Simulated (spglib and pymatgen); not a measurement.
# CsPbCl₃ in R32

Space group R32, hexagonal axes (No. 155); a = b = 8.006 Å, c = 9.887 Å, α = β = 90.00°, γ = 120.00°

```
atom  site  symmetry       x       y       z
----  ----  --------  ------  ------  ------
Cs      3b        32  0.0000  0.0000  0.5000
Pb      3a        32  0.0000  0.0000  0.0000
Cl      9e        .2  0.4814  0.4814  0.5000
```

All Cl atoms are moved by 0.15 Å along [010], the rest is kept.

Question: What space group results, and how do the sites split?

Answer: Monoclinic, point group 2 (order 2, from 6), Pearson symbol mS10. (No energy is implied.) Sites in one of the equivalent settings:

Space group C2 (No. 5); a = 8.050 Å, b = 8.006 Å, c = 5.677 Å, α = γ = 90.00°, β = 90.44°

| atom | site | symmetry | x | y | z |
|---|---|---|---|---|---|
| Cs | 2b | 2 | 0.0000 | 0.5000 | 0.5000 |
| Pb | 2a | 2 | 0.0000 | 0.0000 | 0.0000 |
| Cl | 2b | 2 | 0.5000 | 0.5373 | 0.5000 |
| Cl | 4c | 1 | 0.2593 | 0.2594 | 0.0186 |

The structure is the DFT-relaxed one (GGA, GGA+U or r2SCAN) of Materials Project entry mp-675022. Analysis: spglib and pymatgen, 0.01 Å.
